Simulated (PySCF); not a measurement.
Gas-phase reaction: 2 SnF₃ + 4 HF ⇌ 2 SnH₂ + 5 F₂

Energies from PySCF, thermal terms from the rigid-rotor harmonic-oscillator model, ideal gas at 1 bar. † marks an energy on the PBE0/def2-TZVP geometry and frequencies. CCSD(T) freezes the core. Open shells (unrestricted): SnF₃ (multiplicity 2); the rest are closed-shell singlets. Sn: scalar-relativistic def2 core potential, no spin-orbit coupling. SnF₃, SnH₂: computed as isolated molecules; such fragments, hydroxides, amides, oligomers or adducts are transient or little studied in the gas. CCSD(T) isn't extrapolated to the basis-set limit.

PBE0/def2-SVP† gives ΔH°(298 K) = 2733 kJ.

Task: What do HF/def2-TZVP†, PBE/def2-TZVP†, CCSD(T)/def2-SVP† give?

Result: HF/def2-TZVP†: 3143 kJ; PBE/def2-TZVP†: 2790 kJ; CCSD(T)/def2-SVP†: 2762 kJ. For scale, ΔH°(298 K) is 2733 kJ at this level, 2905 kJ at ωB97M-V/def2-TZVP†, and runs from 2609 to 3143 kJ over the 17 levels computed.
